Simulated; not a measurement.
Al(H)2(iPr) (C3H9Al), SMILES C[CH](C)[AlH2].

Geometry optimised at PBE0-D3(BJ)/def2-SVP.

Two levels are set side by side: PBE/def2-SVPD and PBE0/def2-SVPD. Energy differences of separate SCF runs at the same geometry; the states with an electron removed or added have multiplicity 2 and 2. Differences are taken from unrounded values.

| quantity | PBE |
|---|---|
| vertical ionisation energy (eV) | 8.96 |
| vertical singlet–triplet gap (eV) | 3.88 |

Question: These are the PBE values. What does PBE0 give? (Estimate from the structure and the level; the computed values follow.)

Answer: 
| quantity | PBE0 | PBE minus PBE0 |
|---|---|---|
| vertical ionisation energy (eV) | 9.17 | -0.21 |
| vertical singlet–triplet gap (eV) | 4.14 | -0.26 |
